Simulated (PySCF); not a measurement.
Gas-phase reaction: H2S2 + H2 ⇌ 2 H2S

Energies from PySCF, thermal terms from the rigid-rotor harmonic-oscillator model, ideal gas at 1 bar. † marks an energy on the PBE0/def2-TZVP geometry and frequencies; other levels use their own. 6-31G* has spherical d functions here. All species are closed-shell singlets. B3LYP is the form with VWN-RPA correlation.

PBE0/def2-SVP† gives ΔH°(298 K) = -75 kJ.

Q: What do PBE/def2-TZVP†, B3LYP/6-31G*, ωB97X-V/def2-TZVP† give?

A: PBE/def2-TZVP†: -47 kJ; B3LYP/6-31G*: -57 kJ; ωB97X-V/def2-TZVP†: -58 kJ. For scale, ΔH°(298 K) is -75 kJ at this level, -56 kJ at ωB97M-V/def2-TZVP†, and runs from -89 to -37 kJ over the 20 levels computed.
